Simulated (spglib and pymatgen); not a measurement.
```xyz
2
Lattice="3.0156 0.0000 0.0000 0.0000 3.0156 0.0000 0.0000 0.0000 4.1011" Properties=species:S:1:pos:R:3 pbc="T T T"
Ti     1.5078     1.5078     2.0506
Hg     0.0000     0.0000     0.0000
```

### Question
What is the symmetry of this crystal? Give space group, standard cell and sites.

### Answer
Tetragonal, point group 4/mmm, Pearson symbol tP2; the primitive cell holds 2 atoms. Sites, in one of the equivalent choices of origin:

Space group P4/mmm (No. 123); a = 3.016 Å, b = 3.016 Å, c = 4.101 Å, α = 90.00°, β = 90.00°, γ = 90.00°

```json
[
 {"atom": "Ti", "site": "1d", "symmetry": "4/mmm", "x": "0.5000", "y": "0.5000", "z": "0.5000"},
 {"atom": "Hg", "site": "1a", "symmetry": "4/mmm", "x": "0.0000", "y": "0.0000", "z": "0.0000"}
]
```

The structure is the DFT-relaxed one (GGA, GGA+U or r2SCAN) of Materials Project entry mp-1526. (spglib and pymatgen; tolerance 0.01 Å.)
